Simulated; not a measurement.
This concerns the formation energy of V_Rh in Rh (fcc, Fm-3m). Reaction: 31 Rh (fcc) → cell A.

Cell A: a supercell of 32 sites of Rh (fcc, Fm-3m) with one empty Rh site amid 12 Rh; spin state with PBE: run without spin, k-point mesh 5×5×5.
```xyz
31
Lattice="7.6638 0.0000 0.0000 0.0000 7.6638 0.0000 0.0000 0.0000 7.6638" Properties=species:S:1:pos:R:3 pbc="T T T"
Rh     0.0000     1.9041     1.9041
Rh     1.9041     0.0000     1.9041
Rh     1.9041     1.9041     0.0000
Rh     0.0000     0.0000     3.8319
Rh     0.0000     1.9041     5.7597
Rh     1.9041     0.0000     5.7597
Rh     1.9169     1.9169     3.8319
Rh     0.0000     3.8319     0.0000
Rh     0.0000     5.7597     1.9041
Rh     1.9169     3.8319     1.9169
Rh     1.9041     5.7597     0.0000
Rh     0.0000     3.8319     3.8319
Rh     0.0000     5.7597     5.7597
Rh     1.9169     3.8319     5.7469
Rh     1.9169     5.7469     3.8319
Rh     3.8319     0.0000     0.0000
Rh     3.8319     1.9169     1.9169
Rh     5.7597     0.0000     1.9041
Rh     5.7597     1.9041     0.0000
Rh     3.8319     0.0000     3.8319
Rh     3.8319     1.9169     5.7469
Rh     5.7597     0.0000     5.7597
Rh     5.7469     1.9169     3.8319
Rh     3.8319     3.8319     0.0000
Rh     3.8319     5.7469     1.9169
Rh     5.7469     3.8319     1.9169
Rh     5.7597     5.7597     0.0000
Rh     3.8319     3.8319     3.8319
Rh     3.8319     5.7469     5.7469
Rh     5.7469     3.8319     5.7469
Rh     5.7469     5.7469     3.8319
```

Reference: Rh (fcc, Fm-3m), 32 atoms in the cell, a perfect crystal on lattice vectors that match the other cells'; spin state with PBE: run without spin, k-point mesh 5×5×5 on the run's own vectors.

Computed with an electronic-structure code (plane waves, PAW), the program's default PAW set, cutoff 420 eV, 500 eV for r2SCAN. The structures are at rest with PBE, within the held lattices; other levels are single points on them. Neutral cells; Fermi-Dirac smearing of at most 0.10 eV in the solids, energies taken to zero width. The lattices are those relaxed with PBE, so at other levels the solids can be strained, which adds to the spread. Larger cells are relaxed from a start prepared with the learned potential CHGNet, on a coarser mesh till forces fall under 0.03 eV/Å, which some starts already meet. A dispersion term (D3(BJ), or D4 for r2SCAN) was computed beside these levels and is taken off wherever the name lacks it. Static lattices, no vibrational contributions. No structure search was made; lower ones may exist. Values are for these cell sizes. Mesh and cell size may move defect energies by 0.1 eV or more. Cell A has symmetry Pm-3m and got no random move, so less symmetric positions, which may lie lower, weren't tried.

Estimate the value that PBE returns for this input.

1.81 eV, for 31 Rh (fcc) → cell A.

List the value at the remaining levels and say how far they part.


| Functional | value (eV) | less PBE |
|---|---|---|
| r2SCAN | 2.01 | 0.20 |

The levels span 0.20 eV, from PBE (1.81) to r2SCAN (2.01).

The program is a code for electronic structure.
